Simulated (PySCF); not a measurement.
Gas-phase reaction: 4 Al(CH3)3 = 4 AlCH3 + 4 CH4 + C4H8 (trans-2-butene)

Energies from PySCF, thermal terms from the rigid-rotor harmonic-oscillator model, ideal gas at 1 bar. † marks an energy on the PBE0/def2-TZVP geometry and frequencies. All species are closed-shell singlets. B3LYP is the form with VWN-RPA correlation. AlCH3: computed as isolated molecules; such fragments, hydroxides, amides, oligomers or adducts are transient or little studied in the gas.

B3LYP/def2-TZVP† gives ΔH°(298 K) = 583 kJ.

**Question.** What do M06-2X/def2-TZVP†, ωB97M-V/def2-TZVP†, PBE/def2-TZVP† give?

**Answer.** M06-2X/def2-TZVP†: 664 kJ; ωB97M-V/def2-TZVP†: 660 kJ; PBE/def2-TZVP†: 630 kJ. For scale, ΔH°(298 K) is 583 kJ at this level, 660 kJ at ωB97M-V/def2-TZVP†, and runs from 497 to 748 kJ over the 18 levels computed.
